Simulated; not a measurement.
Clusters of 55 Al atoms relaxed from: cuboctahedron; decahedron. Spin-orbit coupling is left out.

### Question
Order them by energy (lowest first) at the level PBE run with an electronic-structure code.

### Answer
decahedron (0.00 eV), cuboctahedron (1.05 eV)
